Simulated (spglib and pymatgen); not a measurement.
# La3AlC in Pm-3m

Space group Pm-3m (No. 221); a = b = c = 5.205 Å, α = β = γ = 90.00°

```
atom  site  symmetry       x       y       z
----  ----  --------  ------  ------  ------
La      3c    4/mm.m  0.0000  0.5000  0.5000
Al      1a      m-3m  0.0000  0.0000  0.0000
C       1b      m-3m  0.5000  0.5000  0.5000
```

The cell is strained by +3 % along [100]; perpendicular directions and fractional coordinates are kept.

### Question
Give the symmetry of the changed crystal and its independent sites.

### Answer
Tetragonal, point group 4/mmm (order 16, from 48), Pearson symbol tP5. (No energy is implied.) Sites in one of the equivalent settings:

Space group P4/mmm (No. 123); a = 5.205 Å, b = 5.205 Å, c = 5.361 Å, α = 90.00°, β = 90.00°, γ = 90.00°

| atom | site | symmetry | x | y | z |
|---|---|---|---|---|---|
| La | 2e | mmm. | 0.0000 | 0.5000 | 0.5000 |
| La | 1c | 4/mmm | 0.5000 | 0.5000 | 0.0000 |
| Al | 1a | 4/mmm | 0.0000 | 0.0000 | 0.0000 |
| C | 1d | 4/mmm | 0.5000 | 0.5000 | 0.5000 |

Structure: Materials Project mp-10600, relaxed with DFT. Analysis: spglib and pymatgen, 0.01 Å.
